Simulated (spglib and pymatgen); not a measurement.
**Mn(NbS2)4: a form to analyse**

An unreduced description of a crystal follows.

```xyz
26
Lattice="-3.3676 5.8328 12.4892 3.3676 -5.8328 0.0000 6.7351 0.0000 0.0000" Properties=species:S:1:pos:R:3 pbc="T T T"
Mn     5.9663     0.5596    10.3036
Mn     5.9663     0.5596     4.0590
Nb     4.2128    -2.3166     0.9367
Nb     7.5803    -2.3970     7.1813
Nb     4.3522    -2.3970     7.1813
Nb     7.7198    -2.3166     0.9367
Nb     5.9663     0.5596     7.1813
Nb     9.3338    -5.2732     0.9367
Nb     2.5987     0.6401     7.1813
Nb     5.9663    -5.3537     0.9367
S      4.2687     1.5396    11.8725
S      5.9662    -1.4005     2.4901
S      2.5987     2.5038     8.7874
S     -0.7689     4.4482    11.8198
S      4.2688    -0.4205     8.7347
S      7.6363    -4.2932     2.4901
S     -0.7689     2.5197     8.7347
S      4.2962    -4.2932     2.4901
S      2.5987    -1.3846     2.5428
S      0.9286     1.5396    11.8725
S      0.9286    -0.4205     8.7347
S      0.9286    -0.4205     5.6279
S     -0.7689     2.5197     5.6279
S      2.5987     4.4323    11.8725
S      2.5987     2.5038     5.5752
S      4.2688    -0.4205     5.6279
```

Problem. What is the symmetry of this crystal? Give space group, standard cell and sites.

Solution. Hexagonal, point group 6/mmm, Pearson symbol hP26; the primitive cell holds 26 atoms. Sites, in one of the equivalent choices of origin:

Space group P6₃/mmc (No. 194); a = 6.7351 Å, b = 6.7351 Å, c = 12.4892 Å, α = 90.00°, β = 90.00°, γ = 120.00°

```csv
atom,site,symmetry,x,y,z
Mn,2a,-3m.,0.0000,0.0000,0.0000
Nb,6h,mm2,0.5069,0.0138,0.2500
Nb,2b,-6m2,0.0000,0.0000,0.2500
S,4f,3m.,0.6667,0.3333,0.1214
S,12k,.m.,0.1680,0.3360,0.1256
```

The structure is the DFT-relaxed one (GGA, GGA+U or r2SCAN) of Materials Project entry mp-3669. Worked out with spglib and pymatgen to 0.01 Å.
